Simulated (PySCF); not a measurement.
Gas-phase reaction: 2 SnH₂F₂ + F₂ → 2 SnHF₃ + 2 H

Method: PySCF energies (xtb for GFN2) plus ideal-gas RRHO corrections (1 bar). † marks an energy on the PBE0/def2-TZVP geometry and frequencies; other levels use their own. MP2 freezes the core. Open shells (unrestricted): H (multiplicity 2); the rest are closed-shell singlets. GFN2 has no spin-polarisation term. Sn: scalar-relativistic def2 core potential, no spin-orbit coupling. SnH₂F₂, SnHF₃: computed as isolated molecules; such fragments, hydroxides, amides, oligomers or adducts are transient or little studied in the gas. MP2 isn't extrapolated to the basis-set limit; its ΔH°(298 K) is -236.5 kJ in def2-SVP and -235.8 kJ in def2-TZVPP. The harmonic model lacks anharmonicity and excited electronic states, which grow with temperature; levels with a mode under 35 cm⁻¹ are left out.

```tsv
level	ΔE electronic, kJ	ΔH°(298 K), kJ	ΔS°(298 K), J/K	ΔG°(1200 K), kJ
GFN2-xTB	104	85	87	-38
M06-2X/def2-TZVP†	-200	-223	68	-324
MP2/def2-SVP†	-213	-236	68	-338
MP2/def2-TZVPP†	-213	-236	68	-337
r2SCAN/def2-TZVP†	-165	-188	68	-289
ωB97M-V/def2-TZVP†	-156	-179	68	-280
```
ΔH° is lowest at MP2/def2-SVP† and highest at GFN2-xTB. No reference value is set beside these.
